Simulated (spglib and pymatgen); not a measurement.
Space group F-43m (No. 216); a = b = c = 6.596 Å, α = β = γ = 90.00°

```
atom  site  symmetry       x       y       z
----  ----  --------  ------  ------  ------
Hf      4b      -43m  0.5000  0.5000  0.5000
Ni     16e       .3m  0.8760  0.8760  0.8760
Ni      4c      -43m  0.2500  0.2500  0.2500
```

### Question
List the spots of the zero-order Laue zone for the beam along [010].

### Answer
one of each Friedel pair, out to 0.91 1/Å (kinematic intensities, thin crystal, no double diffraction; above 0.5 % of the strongest):

```tsv
hkl	g (1/Å)	d (Å)	I (%)
200	0.303	3.298	11
002	0.303	3.298	11
202	0.429	2.332	65
2 0 -2	0.429	2.332	65
400	0.606	1.649	4.8
004	0.606	1.649	4.8
402	0.678	1.475	2.7
4 0 -2	0.678	1.475	2.7
204	0.678	1.475	2.7
2 0 -4	0.678	1.475	2.7
404	0.858	1.166	100
4 0 -4	0.858	1.166	100
600	0.910	1.099	1.2
006	0.910	1.099	1.2
```

Structure: Materials Project mp-569516, relaxed with DFT. By spglib and pymatgen, symprec 0.01 Å.
